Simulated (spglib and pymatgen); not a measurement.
Simulated powder pattern, Fe Kα, λ = 1.93735 Å (kinematic, ideal powder, no thermal factors, no anomalous dispersion; the 14 strongest lines at most, above 1 %, up to 2θ = 90°):

```json
[
 {"2θ (°)": "24.94", "I/Imax (%)": "12"},
 {"2θ (°)": "28.87", "I/Imax (%)": "6.5"},
 {"2θ (°)": "41.29", "I/Imax (%)": "5.1"},
 {"2θ (°)": "48.84", "I/Imax (%)": "6.3"},
 {"2θ (°)": "51.16", "I/Imax (%)": "100"},
 {"2θ (°)": "59.81", "I/Imax (%)": "47"},
 {"2θ (°)": "65.82", "I/Imax (%)": "2.6"},
 {"2θ (°)": "67.76", "I/Imax (%)": "2.4"},
 {"2θ (°)": "75.27", "I/Imax (%)": "1.7"},
 {"2θ (°)": "80.73", "I/Imax (%)": "2.0"},
 {"2θ (°)": "89.68", "I/Imax (%)": "32"}
]
```

Q: Pick the candidate that matches the pattern.
(A) PdCl2, P2₁/c (No. 14), a = 5.6425 Å, b = 3.9746 Å, c = 6.4504 Å, α = γ = 90.00°, β = 107.63°
(B) LiPd7, Fm-3m (No. 225), a = b = c = 7.7714 Å, α = β = γ = 90.00°
(C) GePd5, C2/m (No. 12), a = 5.5414 Å, b = 7.7212 Å, c = 8.4933 Å, α = γ = 90.00°, β = 97.99°
(D) Li2Pd, P6/mmm (No. 191), a = b = 4.2051 Å, c = 2.6799 Å, α = β = 90.00°, γ = 120.00°

A: B, LiPd7, Fm-3m (No. 225), a = b = c = 7.7714 Å, α = β = γ = 90.00°

Other candidates: Li2Pd, DFT-relaxed, Materials Project mp-728; PdCl2, DFT-relaxed, Materials Project mp-1018891; GePd5, DFT-relaxed, Materials Project mp-1103057.

Structure: Materials Project mp-1079855, relaxed with DFT. Analysis: spglib and pymatgen, 0.01 Å.
